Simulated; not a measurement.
# How settings change the result for random alloy of the zinc-blende GaP-GaAs line, x = 0.875 (64 atoms), part 2 of 3

One fixed geometry of random alloy of the zinc-blende GaP-GaAs line, x = 0.875 (64 atoms) is solved on a ladder of settings. A setting counts as converged where the r.m.s. difference of forces stays under 1 % of the r.m.s. force.

Kohn-Sham DFT, PBE, PAW (set soft_2), plane waves.

The cell: 32 Ga, 28 As and 4 P. The host structure and its lattice constant were typed by rule, without a check against the phase diagram. Only the Γ point is sampled in the main run, in a cell whose shortest periodic width is 11 Å.

So far. Step 3 (Accuracy high): Forces differ from the reference by 0.001 meV/Å r.m.s., 6.0e-4 % of their size. Step 4 (K-mesh 2×2×2): Forces differ from the reference by 7.2 meV/Å r.m.s., 2.8 % of their size, over a tolerance of 1 %; the energy by -92 meV/atom, the pressure by -0.13 GPa and the gap by +0.015 eV. It took 5.7 min and 9 cycles; the reference's time can't be set against it, since the two runs asked for unlike analyses.

## (5) Cutoff 300 eV

The basis is cut, and this run measures the price in accuracy. It goes from 420 to 300 eV.

Input file input.yaml:

```yaml
crystal:
  lattice:
    - [11.44, 0.0, 0.0]
    - [0.0, 11.44, 0.0]
    - [0.0, 0.0, 11.44]
  atoms:
    [... the 64 atom lines of step 2 ...]
kpoints:
  mp_grid: { grid: [1, 1, 1] }
hamiltonian:
  xc: pbe
scf:
  occupations: { method: fixed }
output:
  forces: true
  stress: true
  populations: true
  dos:
    method: { smearing: { sigma: 0.1 } }
    de: 0.1
    projected: { site_lists: { As: [As], Ga: [Ga], P: [P] } }
  eigenvalues: true
basis:
  ecutwfc: "300 eV"
```

Command:

```sh
dft run input.yaml --threads 4 --pin off --max-ram 8192MiB --backend cpu --events-out ev --progress --plain --runs-dir out
```

Numbers of over 12 decimals in the logs are rounded to 6 here.

Output:

```text
Warning: basis.ecutwfc = 300 eV is below the records' recommended 420 eV, and the density's cutoff is lower with it unless basis.ecutrho_ratio is high enough to keep the records' density cutoff: compare with a run at a higher cutoff
[...]
Crystal: 64 atoms, lattice volume = 1497.194 Å³
Basis set: ecut = 300 eV, 17773 PW (Γ), exchange–correlation on 144×144×144 points (8 copies of the dense FFT grid, shifted against one another)
Bands: 514, of which v1, the nominal top of the filled ones, is band 428 counted from 1 (427 counted from 0)
Symmetry: 1 space group operations
[...]
k-points: 1
[...]
SCF iter   1: F=—  HF=-260062.209731 eV  |F-HF|=—  |Δ(HF+E_count)|=         —  Δρ=2.53e-3  dr2=3.91e-2  ethr=1.77e-3  ⟨swp⟩=5.0  Hψ=1571  notcnv=0  defer=77
[...]
SCF iter   9: F=-260061.986673 eV  HF=-260061.986673 eV  |F-HF|=6.55e-9  |Δ(HF+E_count)|=   9.30e-8  Δρ=1.23e-6  dr2=2.41e-8  ethr=1.17e-11  ⟨swp⟩=16.0  Hψ=3602  notcnv=0
SCF 1 converged in 9 iterations: F = -260061.986673 eV  dr2 = 2.41e-8
[...]
SCF converged after 9 iterations
Free energy (F): -260061.986673 eV
[...]
Internal energy: -260061.986673 eV  (E = F + TS)
E sigma→0 (E₀):  -260061.986673 eV
Fermi energy:    7.506218 eV
[...]
--- Forces (eV/Å), atoms counted from 1 ---
  atom   1  Ga    -0.48916782     0.16517218    -0.05518744
  atom   2  As     0.41796698    -0.16241295     0.38805147
  atom   3  Ga    -0.04711932     0.58645208     0.05956685
  atom   4  P      0.07776056    -0.11677689     0.38829403
  atom   5  Ga     0.23867573     0.47672625    -0.09028561
  atom   6  P      0.24607246     0.15499504     0.20772248
  atom   7  Ga     0.18550426     0.02629237     0.08049996
  atom   8  As    -0.30172273    -0.06740200    -0.11016614
  atom   9  Ga    -0.23111468     0.19684064    -0.00187434
  atom  10  As     0.19218474     0.10476835    -0.15034680
  atom  11  Ga    -0.00795699     0.11259816     0.04403466
  atom  12  As     0.08781815     0.17431232    -0.10764742
  atom  13  Ga     0.12690062     0.01805085    -0.24357379
  atom  14  As     0.01517319     0.19340826     0.06811190
[...]
atom  63  Ga     0.19717068     0.11833338    -0.08714265
  atom  64  As    -0.01366595    -0.09138844    -0.00485273
  max |Σ_I F_I| component: 3.72e-6 eV/Å
--- Stress (GPa, compression-positive) ---
       -0.114313       0.070959      -0.093739
        0.070959      -0.122460       0.109211
       -0.093739       0.109211      -0.112647
  P = ⅓ Tr σ = -0.1165 GPa (-1.165 kbar)
--- Band table (eV) ---
[...]
--- Löwdin populations: 64 sites ---
  site symbol       q [e]
     0     Ga     12.9167
     1     As     15.0427
     2     Ga     12.9132
[...]
63     As     15.0471
  spilling = 0.001495 (of n_electrons = 856.000000)
```

Elapsed: 22 s, on 4 threads of Arm Neoverse V2, shared host; peak memory 1.6 GiB; 85 s of CPU time.

The program notes that the cutoff lies under the one recommended for these potentials.

Forces differ from the reference by 4.1 meV/Å r.m.s., 1.6 % of their size, over a tolerance of 1 %; the energy by +86 meV/atom, the pressure by -0.14 GPa and the gap by -0.0076 eV. The setting is coarser than the default on purpose.

## (6) Dispersion D3(BJ)

Semilocal functionals miss long-range dispersion, so a term for it is added. Such a term doesn't depend on the density, so the levels stay.

This step: Kohn-Sham DFT, PBE+D3(BJ), PAW (set soft_2), plane waves.

input.yaml, the sections that differ from step 5:

```yaml
hamiltonian:
  xc: pbe
  dispersion: d3bj
output:
  forces: true
  stress: true
  populations: true
  dos:
    method: { smearing: { sigma: 0.08 } }
    de: 0.1
    projected: { site_lists: { As: [As], Ga: [Ga], P: [P] } }
  eigenvalues: true
# crystal, kpoints, scf: as in step 5
# basis: removed
```

Output:

```text
[...]
Crystal: 64 atoms, lattice volume = 1497.194 Å³
Basis set: ecut = 420 eV, 29279 PW (Γ), exchange–correlation on 160×160×160 points (8 copies of the dense FFT grid, shifted against one another)
Bands: 514, of which v1, the nominal top of the filled ones, is band 428 counted from 1 (427 counted from 0)
Symmetry: 1 space group operations
[...]
k-points: 1
[...]
SCF iter   1: F=—  HF=-260087.187577 eV  |F-HF|=—  |Δ(HF+E_count)|=         —  Δρ=1.93e-3  dr2=3.39e-2  ethr=1.77e-3  ⟨swp⟩=5.0  Hψ=1571  notcnv=0  defer=80
[...]
SCF iter   8: F=—  HF=-260087.150291 eV  |F-HF|=—  |Δ(HF+E_count)|=   1.25e-6  Δρ=3.34e-6  dr2=1.53e-7  ethr=7.76e-11  ⟨swp⟩=3.0  Hψ=931  notcnv=0  defer=84
SCF iter   9: F=-260087.150291 eV  HF=-260087.150291 eV  |F-HF|=2.21e-9  |Δ(HF+E_count)|=   5.19e-8  Δρ=1.23e-6  dr2=1.43e-8  ethr=1.17e-11  ⟨swp⟩=13.0  Hψ=3233  notcnv=0
SCF 1 converged in 9 iterations: F = -260087.150291 eV  dr2 = 1.43e-8
[...]
SCF converged after 9 iterations
Free energy (F): -260087.150291 eV
[...]
Internal energy: -260087.150291 eV  (E = F + TS)
E sigma→0 (E₀):  -260087.150291 eV
Fermi energy:    7.507202 eV
[...]
Σ components = -260087.150291   (vs F -260087.150291, Δ=0.00e0)
--- Forces (eV/Å), atoms counted from 1 ---
  atom   1  Ga    -0.49789206     0.16657422    -0.05856137
  atom   2  As     0.42647465    -0.16525118     0.39441869
  atom   3  Ga    -0.05013609     0.59562461     0.05781934
  atom   4  P      0.07587102    -0.11622144     0.39230383
[...]
atom  64  As    -0.01569793    -0.09019446    -0.00334565
  max |Σ_I F_I| component: 1.55e-6 eV/Å
--- Stress (GPa, compression-positive) ---
       -2.265870       0.073274      -0.097366
        0.073274      -2.274812       0.112915
       -0.097366       0.112915      -2.264576
  P = ⅓ Tr σ = -2.2684 GPa (-22.684 kbar)
--- Band table (eV) ---
[...]
--- Löwdin populations: 64 sites ---
  site symbol       q [e]
     0     Ga     12.9177
     1     As     15.0418
     2     Ga     12.9139
[...]
63     As     15.0462
  spilling = 0.001492 (of n_electrons = 856.000000)
```

Wall time 32 s (4 threads); peak memory 2.3 GiB; 2 min of CPU time.

Forces differ from the reference by 0.64 meV/Å r.m.s., 0.25 % of their size; the pressure by -2.3 GPa.

## (7) Cutoff 600 eV

A higher cutoff tests whether the basis of the reference is converged. It goes from 420 to 600 eV.

This step: Kohn-Sham DFT, PBE, PAW (set soft_2), plane waves.

input.yaml, the sections that differ from step 6:

```yaml
hamiltonian:
  xc: pbe
output:
  forces: true
  stress: true
  populations: true
  dos:
    method: { smearing: { sigma: 0.1 } }
    de: 0.1
    projected: { site_lists: { As: [As], Ga: [Ga], P: [P] } }
  eigenvalues: true
basis:
  ecutwfc: "600 eV"
# crystal, kpoints, scf: as in step 6
```

Output:

```text
[...]
Crystal: 64 atoms, lattice volume = 1497.194 Å³
Basis set: ecut = 600 eV, 50061 PW (Γ), exchange–correlation on 192×192×192 points (8 copies of the dense FFT grid, shifted against one another)
Bands: 514, of which v1, the nominal top of the filled ones, is band 428 counted from 1 (427 counted from 0)
Symmetry: 1 space group operations
[...]
k-points: 1
[...]
SCF iter   1: F=—  HF=-260067.587381 eV  |F-HF|=—  |Δ(HF+E_count)|=         —  Δρ=2.16e-3  dr2=3.79e-2  ethr=1.77e-3  ⟨swp⟩=5.0  Hψ=1577  notcnv=0  defer=81
[...]
SCF iter   8: F=—  HF=-260067.551448 eV  |F-HF|=—  |Δ(HF+E_count)|=   1.26e-6  Δρ=4.56e-6  dr2=2.06e-7  ethr=9.78e-11  ⟨swp⟩=2.0  Hψ=861  notcnv=0  defer=81
SCF iter   9: F=-260067.551448 eV  HF=-260067.551448 eV  |F-HF|=4.77e-8  |Δ(HF+E_count)|=   1.24e-7  Δρ=1.35e-6  dr2=2.02e-8  ethr=1.17e-11  ⟨swp⟩=17.0  Hψ=3628  notcnv=0
SCF 1 converged in 9 iterations: F = -260067.551448 eV  dr2 = 2.02e-8
[...]
SCF converged after 9 iterations
Free energy (F): -260067.551448 eV
[...]
Internal energy: -260067.551448 eV  (E = F + TS)
E sigma→0 (E₀):  -260067.551448 eV
Fermi energy:    7.506610 eV
[...]
Σ components = -260067.551448   (vs F -260067.551448, Δ=0.00e0)
--- Forces (eV/Å), atoms counted from 1 ---
  atom   1  Ga    -0.49787489     0.16754928    -0.05782707
  atom   2  As     0.42659761    -0.16534068     0.39386903
  atom   3  Ga    -0.05007920     0.59500640     0.05825291
  atom   4  P      0.07699691    -0.11697849     0.39227322
[...]
atom  64  As    -0.01553593    -0.09006810    -0.00381406
  max |Σ_I F_I| component: 2.74e-6 eV/Å
--- Stress (GPa, compression-positive) ---
        0.030092       0.073311      -0.097364
        0.073311       0.021417       0.112836
       -0.097364       0.112836       0.031589
  P = ⅓ Tr σ = 0.0277 GPa (0.277 kbar)
--- Band table (eV) ---
[...]
--- Löwdin populations: 64 sites ---
  site symbol       q [e]
     0     Ga     12.9176
     1     As     15.0419
     2     Ga     12.9138
[...]
63     As     15.0463
  spilling = 0.001491 (of n_electrons = 856.000000)
```

Run time: 54 s. Hardware: 4 threads; peak memory 3.6 GiB; 3.5 min of CPU time.

Forces differ from the reference by 0.073 meV/Å r.m.s., 0.028 % of their size, well within a tolerance of 1 %; the energy by -1.2 meV/atom. It took 54 s and 9 cycles; the reference's time can't be set against it, since the two runs asked for unlike analyses.

## (8) Spin polarised

Spin is switched on, but no starting moments are typed.

input.yaml, the sections that differ from step 7:

```yaml
scf:
  occupations: { method: fixed }
  lower_state_search: "off"
output:
  forces: true
  stress: true
  populations: true
  dos:
    method: { smearing: { sigma: 0.15 } }
    de: 0.1
    projected: { site_lists: { As: [As], Ga: [Ga], P: [P] } }
  eigenvalues: true
magnetization:
  spin_polarized: true
# crystal, kpoints, hamiltonian: as in step 7
# basis: removed
```

Output:

```text
[...]
Crystal: 64 atoms, lattice volume = 1497.194 Å³
Basis set: ecut = 420 eV, 29279 PW (Γ), exchange–correlation on 160×160×160 points (8 copies of the dense FFT grid, shifted against one another)
Bands: 514, of which v1, the nominal top of the filled ones, is band 428 counted from 1 (427 counted from 0)
Symmetry: 1 space group operations
[...]
k-points: 1
[...]
iter 1 solved again at ethr=2.03e-3 eV; its pass at ethr=3.10e-3 eV (dr2=1.74e1 eV) is discarded
SCF iter   1: F=—  HF=-260070.369890 eV  |F-HF|=—  |Δ(HF+E_count)|=         —  Δρ=1.99e-2 (↑1.99e-2 ↓1.99e-2)  dr2=1.74e1  dr2_m=0.00e0  M=0.000 μB ∫|m|=0.000 μB  β_m=0.30  ethr=2.03e-3  ⟨swp⟩=1.0  Hψ=2165  notcnv=0  defer=80
[...]
spin=Collinear: Resta preconditioning applied to the charge; magnetization (m = ρ↑ − ρ↓) channel mixes plain (no charge-response kernel on spin).
SCF iter   2: F=—  HF=-260068.810839 eV  |F-HF|=—  |Δ(HF+E_count)|=    1.56e0  Δρ=1.45e-2 (↑1.45e-2 ↓1.45e-2)  dr2=9.13e0  dr2_m=0.00e0  M=0.000 μB ∫|m|=0.000 μB  β_m=0.65  ethr=2.03e-3  ⟨swp⟩=2.0  Hψ=461  notcnv=0  defer=80
SCF iter   3: F=—  HF=-260067.397467 eV  |F-HF|=—  |Δ(HF+E_count)|=    1.41e0  Δρ=2.08e-3 (↑2.08e-3 ↓2.08e-3)  dr2=5.07e-1  dr2_m=0.00e0  M=0.000 μB ∫|m|=0.000 μB  β_m=0.66  ethr=1.07e-3  ⟨swp⟩=3.0  Hψ=539  notcnv=0  defer=81
[...]
SCF iter  10: F=—  HF=-260067.476631 eV  |F-HF|=—  |Δ(HF+E_count)|=   2.73e-6  Δρ=1.49e-6 (↑1.49e-6 ↓1.49e-6)  dr2=1.29e-7  dr2_m=0.00e0  M=0.000 μB ∫|m|=0.000 μB  β_m=0.79  ethr=1.17e-11  ⟨swp⟩=18.0  Hψ=3922  notcnv=0
SCF iter  11: F=-260067.476631 eV  HF=-260067.476631 eV  |F-HF|=4.46e-8  |Δ(HF+E_count)|=   4.75e-7  Δρ=9.38e-7 (↑9.38e-7 ↓9.38e-7)  dr2=4.71e-8  dr2_m=0.00e0  M=0.000 μB ∫|m|=0.000 μB  ethr=1.17e-11  ⟨swp⟩=4.0  Hψ=1521  notcnv=0
SCF 1 converged in 11 iterations: F = -260067.476631 eV  dr2 = 4.71e-8
[...]
SCF converged after 11 iterations
Magnetization: 0.0000 μB (428.0000 up, 428.0000 down)
Absolute magnetization: 0.0000 μB (∫|ρ↑−ρ↓|)
[...]
Per-site moments (μB) at R_I (Å): [(0.0, 1.004741), (0.0, 1.007742), (0.0, 1.011888), (0.0, 1.006140), (0.0, 1.009516), (0.0, 1.009516), (0.0, 1.014868), (0.0, 1.012110), [...]
Free energy (F): -260067.476631 eV
[...]
Internal energy: -260067.476631 eV  (E = F + TS)
E sigma→0 (E₀):  -260067.476631 eV
Fermi energy:    7.507210 eV
[...]
Σ components = -260067.476631   (vs F -260067.476631, Δ=0.00e0)
--- Forces (eV/Å), atoms counted from 1 ---
  atom   1  Ga    -0.49774260     0.16750341    -0.05780747
  atom   2  As     0.42652545    -0.16530483     0.39385298
  atom   3  Ga    -0.05013649     0.59478353     0.05817281
  atom   4  P      0.07698985    -0.11699170     0.39233091
[...]
atom  64  As    -0.01551716    -0.09009217    -0.00384167
  max |Σ_I F_I| component: 3.52e-6 eV/Å
--- Stress (GPa, compression-positive) ---
        0.028655       0.073244      -0.097274
        0.073244       0.019985       0.112751
       -0.097274       0.112751       0.030154
  P = ⅓ Tr σ = 0.0263 GPa (0.263 kbar)
--- Band table (eV) ---
[...]
--- Löwdin populations: 64 sites ---
  site symbol       q [e]    m [muB]
     0     Ga     12.9177     0.0000
     1     As     15.0418     0.0000
     2     Ga     12.9139     0.0000
[...]
63     As     15.0462     0.0000
  spilling = 0.001492 (of n_electrons = 856.000000)
```

The job ended after 38 s (4 threads; peak memory 2.6 GiB).

The program notes that spin was on with no starting moments.

Keys that differ from the reference: magnetization.spin_polarized = true and scf.lower_state_search = "off".

Forces differ from the reference by 0.002 meV/Å r.m.s., 7.0e-4 % of their size. The run ended on the unpolarised solution; from a start without moments that doesn't show that none is preferred.

Read from the output:

```
free energy                                      : -260067.4766 eV
free energy per atom                             : -4063.5543 eV/atom
SCF cycles                                       : 11
pressure                                         : 0.02627 GPa
r.m.s. force component                           : 0.2567 eV/Å
longest force                                    : 0.8972 eV/Å
Fermi energy                                     : 7.507 eV
gap (highest filled to lowest empty level) : 0.2629 eV
spilling of the projection                       : 0.001492
```

Length of the force by element:

| element | coordination | atoms | mean length of the force (eV/Å) | spread | least | most |
| --- | --- | --- | --- | --- | --- | --- |
| As | all | 28 | 0.365 | 0.174 | 0.0915 | 0.897 |
| Ga | all | 32 | 0.429 | 0.204 | 0.118 | 0.796 |
| P | all | 4 | 0.450 | 0.115 | 0.362 | 0.647 |

Löwdin charges by element (they lack the spilled electrons, 0.020 e an atom on average):

| element | coordination | atoms | mean charge (e) | spread | least | most |
| --- | --- | --- | --- | --- | --- | --- |
| As | all | 28 | -0.0425 | 0.0034 | -0.0505 | -0.0345 |
| Ga | all | 32 | 0.0846 | 0.0031 | 0.0788 | 0.0907 |
| P | all | 4 | -0.0599 | 0.0045 | -0.0678 | -0.0569 |

Density of states as counts of states in windows of 1 eV (from the Fermi level), total and the larger projections:

| from (eV) | to (eV) | total up | total down | As p | Ga p | Ga s | P p | As s |
| --- | --- | --- | --- | --- | --- | --- | --- | --- |
| -14 | -13 | 0.0 | 0.0 | 0.0 | 0.0 | 0.0 | 0.0 | 0.0 |
| -13 | -12 | 1.0 | 1.0 | 0.0 | 0.0 | 0.8 | 0.0 | 1.1 |
| -12 | -11 | 8.1 | 8.1 | 0.5 | 3.2 | 3.1 | 0.1 | 8.6 |
| -11 | -10 | 17.9 | 17.9 | 0.7 | 7.6 | 4.0 | 0.1 | 20.8 |
| -10 | -9 | 5.0 | 5.0 | 0.0 | 2.6 | 0.2 | 0.0 | 4.1 |
| -9 | -7 | 0.0 | 0.0 | 0.0 | 0.0 | 0.0 | 0.0 | 0.0 |
| -7 | -6 | 13.0 | 13.0 | 9.9 | 1.5 | 12.9 | 1.2 | 0.2 |
| -6 | -5 | 12.0 | 12.0 | 8.6 | 2.1 | 9.2 | 1.2 | 2.3 |
| -5 | -4 | 4.0 | 4.0 | 2.9 | 0.2 | 2.7 | 0.4 | 1.3 |
| -4 | -3 | 25.0 | 25.0 | 25.2 | 17.2 | 2.5 | 3.6 | 0.9 |
| -3 | -2 | 7.0 | 7.0 | 7.6 | 4.9 | 0.1 | 1.3 | 0.0 |
| -2 | -1 | 29.2 | 29.2 | 35.9 | 16.2 | 0.0 | 5.7 | 0.0 |
| -1 | 0 | 4.4 | 4.4 | 6.2 | 1.8 | 0.0 | 0.7 | 0.0 |
| 0 | 1 | 5.6 | 5.6 | 2.7 | 1.9 | 3.5 | 0.4 | 2.0 |
| 1 | 2 | 10.0 | 10.0 | 3.9 | 7.1 | 4.3 | 0.6 | 1.7 |
| 2 | 3 | 15.2 | 15.2 | 6.9 | 10.8 | 7.0 | 1.1 | 2.4 |
| 3 | 4 | 8.5 | 8.5 | 3.0 | 8.3 | 1.4 | 0.5 | 1.7 |
| 4 | 5 | 20.0 | 20.0 | 12.1 | 15.1 | 4.4 | 2.0 | 0.0 |

With fixed occupations the program's Fermi level is the highest filled level.

Between -26 and -14 eV lie 320 more states.

The stored curve holds about 575 of the 856 electrons; the rest, give or take the few that broadening carries across the Fermi level, lie in deeper levels below its range.

The levels nearest the highest filled one (over half full), pooled over k-points and spins:

| level less the highest filled one (eV) | occupation |
| --- | --- |
| -0.0427 | 1 |
| -0.0427 | 1 |
| -0.0383 | 1 |
| -0.0383 | 1 |
| 0 | 1 |
| 0 | 1 |
| 0.263 | 0 |
| 0.263 | 0 |
| 0.873 | 0 |
| 0.873 | 0 |
| 0.889 | 0 |
| 0.889 | 0 |

## (9) A changed input

A doubtful change is made on purpose, to see how the program answers.

This step: Kohn-Sham DFT, PBE, PAW (set soft_2), localised support functions (low), truncated density matrix.

input.yaml, the sections that differ from step 8:

```yaml
scf:
  occupations: { method: fixed }
  eigensolver:
    kind:
      support_functions: { accuracy: low, density_matrix: { truncated: {} } }
  max_iter: 75
output:
  forces: true
  eigenvalues: true
  populations: true
# crystal, kpoints, hamiltonian: as in step 8
# magnetization: removed
```

Output:

```text
Error: 2 input errors — fix all and re-run
  1. scf.eigensolver.kind.support_functions.density_matrix.truncated with output.eigenvalues: true / output.band_residual_tolerance — output.eigenvalues: true solves for levels over bands that are not computed with a truncated density matrix; leave output.eigenvalues out, or use density_matrix: full
  2. scf.eigensolver.kind.support_functions.density_matrix.truncated with output.populations / output.dos.projected / output.hubbard — populations and occupation matrices are of bands that are not computed with a truncated density matrix; use density_matrix: full
```

Run time: 0.03 s. Hardware: 4 threads; peak memory 0.031 GiB.

The run ended with an error.

The program's message: “Error: 2 input errors — fix all and re-run”

The fault in the input: levels asked of a truncated density matrix (support_functions.accuracy = "low" and support_functions.density_matrix.truncated = {}). The fix is to ask for no levels or populations, or keep the full density matrix.

## (10) What each setting buys

Each row is set against the plane-wave reference (Kohn-Sham DFT, PBE, PAW (set soft_2), plane waves; r.m.s. force component 0.257 eV/Å). Energies are set beside the reference only for runs with its functional, potentials and electron count. The program adds a Pulay correction for the finite basis to its stress, so pressure follows the cutoff otherwise than in a code without one. Times are for 4 threads of Arm Neoverse V2, shared host. The reference's time includes grids, which some other runs skip.

| run | Δ force, r.m.s. (meV/Å) | share of r.m.s. force (%) | Δ energy (meV/atom) | Δ pressure (GPa) | Δ gap (eV) | cycles | time | host memory (GiB) |
| --- | --- | --- | --- | --- | --- | --- | --- | --- |
| reference | - | - | - | - | - | 9 | 34 s | 2.3 |
| accuracy high | 0.001 | 6.0e-4 | 0 | 0 | 0 | 11 | 36 s | 2.4 |
| k-mesh 2×2×2 | 7.25 | 2.82 | -91.7 | -0.126 | 0.0149 | 9 | 5.7 min | 5.9 |
| cutoff 300 eV | 4.11 | 1.60 | 85.8 | -0.143 | -0.0076 | 9 | 22 s | 1.6 |
| dispersion D3(BJ) | 0.643 | 0.250 | - | -2.29 | 0 | 9 | 32 s | 2.3 |
| cutoff 600 eV | 0.073 | 0.0283 | -1.17 | 0.0015 | 6.0e-4 | 9 | 54 s | 3.6 |
| spin polarised § | 0.002 | 7.0e-4 | 0 | 0 | 0 | 11 | 38 s | 2.6 |

§ No starting moments were typed, so this run doesn't test for magnetism.

[end of part 2 of 3]

[Logs are printed without paths, hosts, clocks, repeated set-up lines and the standing remarks that a program may print on its own settings, such as how far it seeks lower states.]

[Hosts, paths, dates, database ids (printed as entryN), source tags and the programs' standing remarks are cut or masked in the printed files.]
